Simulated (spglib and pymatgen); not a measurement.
Space group I4/mmm (No. 139); a = b = 3.8874 Å, c = 9.7627 Å, α = β = γ = 90.00°

```json
[
 {"atom": "Nd", "site": "2a", "symmetry": "4/mmm", "x": "0.0000", "y": "0.0000", "z": "0.0000"},
 {"atom": "Co", "site": "4d", "symmetry": "-4m2", "x": "0.0000", "y": "0.5000", "z": "0.2500"},
 {"atom": "P", "site": "4e", "symmetry": "4mm", "x": "0.0000", "y": "0.0000", "z": "0.3620"}
]
```

### Question
How many optical modes are there at Γ, of which symmetry, and which show in IR and Raman spectra?

### Answer
Point group 4/mmm, 5 atoms in the primitive cell, 15 modes. Γ = A1g + B1g + 2Eg + 3A2u + 3Eu. Acoustic: A2u + Eu. IR active: 2A2u + 2Eu. Raman active: A1g + B1g + 2Eg. Silent: none. (Labels as in phonopy's character tables, standard setting.)

The structure is the DFT-relaxed one (GGA, GGA+U or r2SCAN) of Materials Project entry mp-5622. By spglib and pymatgen, symprec 0.01 Å.
